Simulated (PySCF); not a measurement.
Gas-phase reaction: 2 TaOF3 + 5 Cl2 → 2 TaCl5 + 2 FO + 2 F2

Energies from PySCF, thermal terms from the rigid-rotor harmonic-oscillator model, ideal gas at 1 bar. † marks an energy on the PBE0/def2-TZVP geometry and frequencies; other levels use their own. MP2 freezes the core. Open shells (unrestricted): FO (multiplicity 2, electronic degeneracy 4); the rest are closed-shell singlets. Spin-orbit splitting is ignored; it lowers the true energy and changes the entropy of FO. Ta: scalar-relativistic def2 core potential, no spin-orbit coupling. TaOF3: computed as isolated molecules; such fragments, hydroxides, amides, oligomers or adducts are transient or little studied in the gas. MP2 isn't extrapolated to the basis-set limit; its ΔH°(298 K) is 1369.2 kJ in def2-SVP and 1449.5 kJ in def2-TZVPP. The harmonic model lacks anharmonicity and excited electronic states, which grow with temperature; levels with a mode under 35 cm⁻¹ are left out. Soft modes under 120 cm⁻¹ make the harmonic entropy rough for TaCl5.

```csv
level,"ΔE electronic, kJ","ΔH°(298 K), kJ","ΔS°(298 K), J/K","ΔG°(2500 K), kJ"
MP2/def2-TZVPP†,1449,1450,-117,1691
PBE/def2-SVP,1225,1225,-123,1482
PBE/def2-TZVP†,1322,1322,-117,1564
PBE0/def2-SVP†,1205,1206,-117,1447
LDA/def2-TZVP†,1337,1338,-117,1580
ωB97X-V/def2-TZVP†,1343,1344,-117,1585
```
ΔH° is lowest at PBE0/def2-SVP† and highest at MP2/def2-TZVPP†. No reference value is set beside these.
